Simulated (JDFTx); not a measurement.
An input for a modified build of JDFTx (ZrAu2(101), soft-sphere model, water, 1 M NaCl; bohr, hartree) and the course of its log:

```
lattice \
  6.7471537444 -3.3735768722 0.0000000000 \
  0.0000000000 9.0002133914 0.0000000000 \
  0.0000000000 0.0000000000 46.8652078907
coords-type Lattice
ion Au 0.8667238517 0.7334477033 -0.1768246982 0
ion Au 0.2769200371 0.5538400741 -0.0892026000 0
ion Au 0.9875778791 0.9751557581 -0.0442702870 0
ion Au 0.4174198056 0.8348396111 0.0442702870 0
ion Au 0.1280776476 0.2561552951 0.0892026000 0
ion Au 0.5382738330 0.0765476658 0.1768246982 0
ion Zr 0.5619990741 0.1239981481 -0.1334728880 0
ion Zr 0.7024988423 0.4049976846 0.0000000000 0
ion Zr 0.8429986106 0.6859972211 0.1334728880 0
ion-species pseudo/au_pbe_v1.upf
ion-species pseudo/zr_pbe_v1.upf
elec-cutoff 20 100
elec-ex-corr gga-PBE
coulomb-interaction Slab 001
coulomb-truncation-embed 0 0 0
kpoint-folding 6 6 1
elec-smearing Fermi 0.01
elec-n-bands 67
target-mu -0.054756
electronic-scf nIterations 100 energyDiffThreshold 1e-07
fluid LinearPCM
pcm-variant SoftSphere
fluid-solvent H2O
fluid-cation Na+ 1
fluid-anion Cl- 1
fluid-minimize nIterations 400 knormThreshold 1e-12
wavefunction read f2.wfns
elec-initial-eigenvals f2.eigenvals
elec-initial-fillings read f2.fillings
fluid-initial-state f2.fluidState
dump-name f2_u0.$VAR
dump End State Ecomponents EigStats BandEigs Forces ElecDensity IonicPositions Fillings Kpoints Dtot FluidDebug BoundCharge FluidDensity
```

```
[one cycle in 5 is shown, and the last three; fluid-solver lines are left out]
	FillingsUpdate:  mu: -0.054756000  nElectrons: 105.076406
SCF: Cycle:  0   G: -344.807673123923450   dG: +1.479e-01   |Residual|: 9.052e-02   |deigs|: 2.549e-06
	FillingsUpdate:  mu: -0.054756000  nElectrons: 103.040384
SCF: Cycle:  5   G: -344.968845379452659   dG: +6.906e-04   |Residual|: 1.645e-02   |deigs|: 5.799e-04
	FillingsUpdate:  mu: -0.054756000  nElectrons: 103.372891
SCF: Cycle: 10   G: -344.971300344645783   dG: +6.373e-04   |Residual|: 9.915e-03   |deigs|: 2.903e-04
	FillingsUpdate:  mu: -0.054756000  nElectrons: 103.496849
SCF: Cycle: 15   G: -344.973167726127087   dG: -6.517e-06   |Residual|: 8.102e-03   |deigs|: 1.756e-04
	FillingsUpdate:  mu: -0.054756000  nElectrons: 103.149280
SCF: Cycle: 20   G: -344.964985609806035   dG: -4.677e-04   |Residual|: 1.769e-02   |deigs|: 3.079e-04
	FillingsUpdate:  mu: -0.054756000  nElectrons: 103.532539
SCF: Cycle: 25   G: -344.974286697328694   dG: -2.329e-03   |Residual|: 8.037e-03   |deigs|: 1.267e-03
	FillingsUpdate:  mu: -0.054756000  nElectrons: 103.033694
SCF: Cycle: 30   G: -344.963460298455061   dG: +7.607e-03   |Residual|: 1.795e-02   |deigs|: 3.039e-03
	FillingsUpdate:  mu: -0.054756000  nElectrons: 103.408893
SCF: Cycle: 35   G: -344.971846556252046   dG: +4.849e-04   |Residual|: 6.520e-03   |deigs|: 2.470e-04
	FillingsUpdate:  mu: -0.054756000  nElectrons: 103.293829
SCF: Cycle: 40   G: -344.969633577521392   dG: +1.085e-03   |Residual|: 7.034e-03   |deigs|: 4.814e-04
	FillingsUpdate:  mu: -0.054756000  nElectrons: 103.420632
SCF: Cycle: 45   G: -344.972056209978859   dG: -6.236e-04   |Residual|: 6.049e-03   |deigs|: 2.760e-04
	FillingsUpdate:  mu: -0.054756000  nElectrons: 103.386859
SCF: Cycle: 50   G: -344.971431159525309   dG: -2.729e-05   |Residual|: 6.147e-03   |deigs|: 1.453e-05
	FillingsUpdate:  mu: -0.054756000  nElectrons: 103.376830
SCF: Cycle: 55   G: -344.971204282827898   dG: -4.924e-04   |Residual|: 6.249e-03   |deigs|: 2.280e-04
	FillingsUpdate:  mu: -0.054756000  nElectrons: 103.794897
SCF: Cycle: 60   G: -344.978410643226312   dG: +3.606e-03   |Residual|: 9.035e-03   |deigs|: 1.394e-03
	FillingsUpdate:  mu: -0.054756000  nElectrons: 103.558486
SCF: Cycle: 65   G: -344.974178763493626   dG: -4.493e-03   |Residual|: 6.202e-03   |deigs|: 1.991e-03
	FillingsUpdate:  mu: -0.054756000  nElectrons: 103.627984
SCF: Cycle: 70   G: -344.974786368906337   dG: +2.303e-03   |Residual|: 6.239e-03   |deigs|: 1.006e-03
	FillingsUpdate:  mu: -0.054756000  nElectrons: 103.984412
SCF: Cycle: 75   G: -344.979857808780196   dG: -3.272e-03   |Residual|: 9.374e-03   |deigs|: 1.196e-03
	FillingsUpdate:  mu: -0.054756000  nElectrons: 103.683707
SCF: Cycle: 80   G: -344.975058111373755   dG: +1.880e-03   |Residual|: 6.809e-03   |deigs|: 7.649e-04
	FillingsUpdate:  mu: -0.054756000  nElectrons: 103.796002
SCF: Cycle: 85   G: -344.977005693431124   dG: +7.252e-04   |Residual|: 7.112e-03   |deigs|: 2.428e-04
	FillingsUpdate:  mu: -0.054756000  nElectrons: 103.994602
SCF: Cycle: 90   G: -344.979441278572551   dG: +2.259e-03   |Residual|: 8.386e-03   |deigs|: 7.318e-04
	FillingsUpdate:  mu: -0.054756000  nElectrons: 103.878310
SCF: Cycle: 95   G: -344.977640164767138   dG: -3.793e-03   |Residual|: 7.301e-03   |deigs|: 1.471e-03
	FillingsUpdate:  mu: -0.054756000  nElectrons: 104.199428
SCF: Cycle: 97   G: -344.981923049500608   dG: -1.072e-03   |Residual|: 9.868e-03   |deigs|: 3.330e-04
	FillingsUpdate:  mu: -0.054756000  nElectrons: 104.129429
SCF: Cycle: 98   G: -344.980674845141550   dG: +1.248e-03   |Residual|: 9.002e-03   |deigs|: 3.486e-04
	FillingsUpdate:  mu: -0.054756000  nElectrons: 104.038202
SCF: Cycle: 99   G: -344.979605296216505   dG: +1.070e-03   |Residual|: 8.500e-03   |deigs|: 3.726e-04
SCF: None of the convergence criteria satisfied after 100 iterations.
IonicMinimize: Iter:   0  G: -344.979605296216505  |grad|_K:  0.000e+00
IonicMinimize: Converged (|grad|_K<1.000000e-04).
```

This run gave no converged result. The electronic loop ended without meeting its threshold, so the last energy, electron count and forces aren't results.
